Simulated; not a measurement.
Input and output of a self-consistent single point for TiO2 (I4_1/amd, 6 atoms in the cell) (unnamed code).

Method of the run: PBE, PAW files (plane waves; the unnamed code).

```xyz
6
Lattice="-1.8544 1.8544 4.7138 1.8544 -1.8544 4.7138 1.8544 1.8544 -4.7138" Properties=species:S:1:pos:R:3 pbc="T T T"
Ti     0.0000     0.0000     0.0000
Ti     0.0000     1.8544     2.3569
O      0.0000     1.8544     4.3098
O      0.0000     0.0000     1.9529
O      0.0000     0.0000     7.4746
O      0.0000     1.8544     0.4040
```

Reference input (self-consistent single point, DFT, HSE06, plane waves, PAW files made with PBE): basis.ecutwfc = 30.9 Ry; kpoints.mp_grid.grid = 5 5 5; kpoints.mp_grid.shift = 0.5 0.5 0.5; hamiltonian.xc = hse06; hamiltonian.pseudopotentials = {kind: paw} (the program's default PAW files); scf.occupations.method = fixed. This run's input differs from it in these lines:

Input for the unnamed code:
```diff
@@ -18,3 +18,3 @@
 hamiltonian:
-  xc: hse06
+  xc: pbe
   pseudopotentials: { paw: { folder: ./paw }, kind: paw }
```

Output (repeated stretches shortened):

```
SCF iter   1: F=—  HF=-7277.897086 eV  |F-HF|=—  |Δ(HF+E_count)|=         —  Δρ=7.19e-2  dr2=3.51e0  ethr=3.10e-3  ⟨swp⟩=3.6  Hψ=1755  notcnv=0  defer=39
all-band conjugate gradients solve this SCF's bands
preconditioner: auto → none
SCF iter   2: F=—  HF=-7277.527793 eV  |F-HF|=—  |Δ(HF+E_count)|=   3.69e-1  Δρ=6.55e-2  dr2=2.18e0  ethr=3.10e-3  ⟨swp⟩=2.1  Hψ=1049  notcnv=0  defer=33
SCF iter   3: F=—  HF=-7277.345277 eV  |F-HF|=—  |Δ(HF+E_count)|=   1.83e-1  Δρ=3.52e-2  dr2=8.53e-1  ethr=3.10e-3  ⟨swp⟩=2.5  Hψ=888  notcnv=0  defer=46
   [... lines left out ...]
SCF iter   6: F=—  HF=-7277.245501 eV  |F-HF|=—  |Δ(HF+E_count)|=   8.06e-4  Δρ=6.04e-4  dr2=2.38e-4  ethr=1.38e-5  ⟨swp⟩=2.0  Hψ=796  notcnv=0  defer=71
SCF iter   7: F=—  HF=-7277.245505 eV  |F-HF|=—  |Δ(HF+E_count)|=   4.00e-6  Δρ=3.86e-5  dr2=4.25e-7  ethr=4.96e-7  ⟨swp⟩=2.1  Hψ=832  notcnv=0  defer=72
SCF iter   8: F=—  HF=-7277.245273 eV  |F-HF|=—  |Δ(HF+E_count)|=   2.32e-4  Δρ=1.18e-5  dr2=4.91e-8  ethr=2.08e-10  ⟨swp⟩=10.6  Hψ=2786  notcnv=0
SCF iter   9: F=-7277.245273 eV  HF=-7277.245273 eV  |F-HF|=1.26e-9  |Δ(HF+E_count)|=   1.42e-8  Δρ=1.79e-6  dr2=1.33e-9  ethr=1.02e-10  ⟨swp⟩=1.4  Hψ=1734  notcnv=0
SCF 1 converged in 9 iterations: F = -7277.245273 eV  dr2 = 1.33e-9
Free energy (F): -7277.245273 eV
Internal energy: -7277.245273 eV  (E = F + TS)
E sigma→0 (E₀):  -7277.245273 eV
Fermi energy:    7.834351 eV
--- Forces (eV/Å), atoms counted from 1 ---
  atom   1  Ti     0.00000000     0.00000000    -0.00000000
  atom   2  Ti     0.00000000     0.00000000     0.00000000
  atom   3  O     -0.00000000    -0.00000000     0.39536785
  atom   4  O      0.00000000    -0.00000000     0.39536785
  atom   5  O      0.00000000    -0.00000000    -0.39536785
  atom   6  O     -0.00000000    -0.00000000    -0.39536785
--- Stress (GPa, compression-positive) ---
       17.958428      -0.000000       0.000000
       -0.000000      17.958428      -0.000000
        0.000000       0.000000      18.690985
  P = ⅓ Tr σ = 18.2026 GPa (182.026 kbar)
  The stress holds the Pulay correction. Without it, at fixed plane waves, as pw.x and ABINIT print it: P = 17.8002 GPa
```

The run converged in 9 iterations. Against the reference run the pressure goes from 11.03 to 18.20 GPa, the largest force goes from 0.159 to 0.395 eV/Å and the gap on the mesh goes from 3.908 to 2.375 eV.

The starting cell comes from a database of computed structures (which also holds hypothetical and non-ambient phases and stackings), without a prior relaxation at this level. Its lattice was rescaled by a random factor within 2.5 % of one. With a pressure of about 18 GPa the cell is away from its equilibrium volume at this level. The unnamed code's pressure includes its estimate of the finite-basis (Pulay) stress. The shifted mesh does not hold Γ, so a gap read on it misses any band edge there.
